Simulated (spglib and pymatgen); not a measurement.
Space group R-3c, hexagonal axes (No. 167); a = 9.228 Å, b = 9.228 Å, c = 10.668 Å, α = 90.00°, β = 90.00°, γ = 120.00°

```csv
atom,site,symmetry,x,y,z
Ca,18e,.2,0.3608,0.3608,0.7500
Mn,6b,-3.,0.0000,0.0000,0.0000
Ni,6a,32,0.0000,0.0000,0.2500
O,36f,1,0.1804,0.0301,0.1088
```

What layers does a cut along (001) meet, and what is the surface unit cell?

Surface mesh 9.228 Å × 9.228 Å, angle 120.0°, area 73.74 Å². The stacking repeats (up to a lateral shift) every 3.556 Å. Layers (atoms within 0.1 Å grouped), per mesh:

| layer | height (Å) | atoms | formal charge | gap to next (Å) |
|---|---|---|---|---|
| 1 | 0.00 | Mn | +4 | 0.62 |
| 2 | 0.62 | O3 | -6 | 0.27 |
| 3 | 0.89 | Ca3 Ni | +8 | 0.27 |
| 4 | 1.16 | O3 | -6 | 0.62 |
| 5 | 1.78 | Mn | +4 | 0.62 |
| 6 | 2.40 | O3 | -6 | 0.27 |
| 7 | 2.67 | Ca3 Ni | +8 | 0.27 |
| 8 | 2.94 | O3 | -6 | 0.62 |

With formal charges Ca +2, Mn +4, Ni +2, O -2: every repeat unit of whole layers carries a dipole, Tasker type III (polar); the ideal cut needs charge compensation.

The structure is the DFT-relaxed one (GGA, GGA+U or r2SCAN) of Materials Project entry mp-22533. By spglib and pymatgen, symprec 0.01 Å.
